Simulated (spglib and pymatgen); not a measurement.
Ho2Si3Pd: one structure

Space group P6₃/mmc (No. 194); a = b = 8.2081 Å, c = 7.8259 Å, α = β = 90.00°, γ = 120.00°

```tsv
atom	site	symmetry	x	y	z
Ho	6h	mm2	0.5123	0.0247	0.2500
Ho	2b	-6m2	0.0000	0.0000	0.2500
Si	12k	.m.	0.1655	0.3311	0.0035
Pd	4f	3m.	0.3333	0.6667	0.0442
```

Problem. List the strongest reflections for Mo Kα radiation (λ = 0.71073 Å).

Solution. Simulated powder pattern, Mo Kα, λ = 0.71073 Å (kinematic, ideal powder, no thermal factors, no anomalous dispersion; the 30 strongest lines at most, above 1 %, up to 2θ = 45°):

| 2θ (°) | d (Å) | I/Imax (%) | hkl |
|---|---|---|---|
| 5.73 | 7.108 | 4.6 | (1 0 -1 0) |
| 9.93 | 4.104 | 6.4 | (1 1 -2 0) |
| 10.42 | 3.913 | 5.0 | (0002) |
| 11.48 | 3.554 | 30 | (2 0 -2 0) |
| 14.42 | 2.832 | 2.6 | (1 1 -2 2) |
| 15.53 | 2.631 | 100 | (2 0 -2 2) |
| 16.08 | 2.541 | 6.3 | (2 1 -3 1) |
| 16.69 | 2.449 | 4.6 | (1 0 -1 3) |
| 19.95 | 2.052 | 39 | (2 2 -4 0) |
| 20.93 | 1.956 | 9.5 | (0004) |
| 22.55 | 1.817 | 4.2 | (2 2 -4 2) |
| 23.07 | 1.777 | 4.6 | (4 0 -4 0) |
| 23.93 | 1.714 | 12 | (2 0 -2 4) |
| 25.37 | 1.618 | 24 | (4 0 -4 2) |
| 29.07 | 1.416 | 20 | (2 2 -4 4) |
| 29.78 | 1.383 | 5.2 | (3 2 -5 3) |
| 30.47 | 1.352 | 3.6 | (2 1 -3 5) |
| 30.68 | 1.343 | 3.4 | (4 2 -6 0) |
| 31.35 | 1.315 | 4.8 | (4 0 -4 4) |
| 32.48 | 1.271 | 21 | (4 2 -6 2) |
| 33.74 | 1.224 | 8.4 | (2 0 -2 6) |
| 34.91 | 1.185 | 6.3 | (6 0 -6 0) |
| 37.43 | 1.107 | 4.7 | (4 2 -6 4) |
| 37.67 | 1.101 | 2.6 | (2 2 -4 6) |
| 39.51 | 1.051 | 4.5 | (4 0 -4 6) |
| 40.53 | 1.026 | 3.6 | (4 4 -8 0) |
| 41.06 | 1.013 | 5.6 | (6 0 -6 4) |
| 43.65 | 0.956 | 6.5 | (6 2 -8 2) |
| 44.27 | 0.943 | 2.6 | (2 0 -2 8) |
| 44.64 | 0.936 | 5.4 | (4 2 -6 6) |

Coordinates from mp-1212362 of the Materials Project (computed, not measured). Worked out with spglib and pymatgen to 0.01 Å.
